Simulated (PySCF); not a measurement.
Isomers of CH7B2N. All species are isolated molecules in the gas phase. One relaxed conformer stands for each flexible species; it need not be the lowest. Strings in code marks are SMILES.

Quantity: vertical ionisation energy (energy after one electron is removed minus that of the parent at the parent's geometry), in eV.

Level 1: ωB97X-D3(BJ)/def2-TZVP // B3LYP-D3(BJ)/def2-TZVP (PySCF)
Level 2: B3LYP/6-31G* // B3LYP-D3(BJ)/def2-TZVP (PySCF)
Level 3: minus the HOMO energy of HF/6-31G* // B3LYP-D3(BJ)/def2-TZVP (PySCF)
Level 4: minus the HOMO energy of SVWN5/6-31G* // B3LYP-D3(BJ)/def2-TZVP (PySCF)

```
species                       level 2  level 3  level 4
----------------------------  -------  -------  -------
`CBBN` (C–B–B–N torsion 93°)     9.51    10.58     5.74
`BB(C)N`                         9.73    10.79     6.03
`BN(B)C`                        10.77    11.52     7.30
`BBCN`                           8.67     9.98     4.84
`BCNB`                           9.76    10.64     6.35
```

Question: What does level 1 give for each, and how far do the other levels lie from it on average?

Answer: 
- `CBBN` (C–B–B–N torsion 93°): 9.93
- `BB(C)N`: 10.13
- `BN(B)C`: 10.97
- `BBCN`: 9.15
- `BCNB`: 10.08
Mean absolute difference from level 1, which has limits of its own, over these rows (drawn at random from the members that have all these levels): level 2 0.364 eV, level 3 0.65 eV, level 4 4.00 eV.
